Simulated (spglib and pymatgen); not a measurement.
```
DySi2Rh3
1.0
    5.48343     0.00000     0.00000
   -2.74172     4.74879     0.00000
    0.00000     0.00000     3.64914
Dy Si Rh
1 2 3
Direct
  0.00000   0.00000   0.00000
  0.66667   0.33333   0.00000
  0.33333   0.66667   0.00000
  0.00000   0.50000   0.50000
  0.50000   0.00000   0.50000
  0.50000   0.50000   0.50000
```

### Question
Give the reciprocal lattice vectors (with 2π) and the volume of the Brillouin zone.

### Answer
rows in 1/Å:
```
1.1458  0.6616  0.0000
0.0000  1.3231  0.0000
0.0000  0.0000  1.7218
```

Zone volume 2.610 Å⁻³.

### Question
How many irreducible k-points remain of a Γ-centred 7×7×9 mesh, with time reversal?

### Answer
40 of 441.

### Question
Give a standard band path and its points in this reciprocal basis.

### Answer
This is not unique; one that fits is the path of Hinuma et al. (seekpath, lattice type hP2): Γ–M, M–K, K–Γ, Γ–A, A–L, L–H, H–A, L–M, H–K.

```tsv
point	k1	k2	k3
Γ	0.0000	0.0000	0.0000
M	0.5000	0.0000	0.0000
K	0.3333	0.3333	0.0000
A	0.0000	0.0000	0.5000
L	0.5000	0.0000	0.5000
H	0.3333	0.3333	0.5000
```

Structure: Materials Project mp-30621, relaxed with DFT. (spglib and pymatgen; tolerance 0.01 Å.)
